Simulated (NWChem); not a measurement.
CO[Se]S (CH$_{4}$OSSe), optimised at PBE0/def2-SVP with NWChem:

| Property | Value |
|---|---|
| highest occupied level (eV) | -6.72 |
| orbital gap (eV) | 5.87 |
| dipole (D) | 2.28 |
| highest harmonic frequency (cm⁻¹) | 3148 |
| zero-point energy (kcal/mol) | 32.6 |

All stand in one matching conformer (torsions within 35°), which need not be the lowest. This build's default masses of Se (78.918 u) and Br (79.917 u) are each other's, which moves their modes by up to 0.6 %.

One Se atom is replaced by Mg, giving C[O][Mg][SH] (CH₄MgOS), optimised at the same level. How do these values move?


| quantity | new value | change |
|---|---|---|
| highest occupied level (eV) | -7.01 | -0.29 |
| orbital gap (eV) | 5.79 | -0.08 |
| dipole (D) | 1.23 | -1.05 |
| highest harmonic frequency (cm⁻¹) | 3043 | -105 |
| zero-point energy (kcal/mol) | 31.3 | -1.3 |
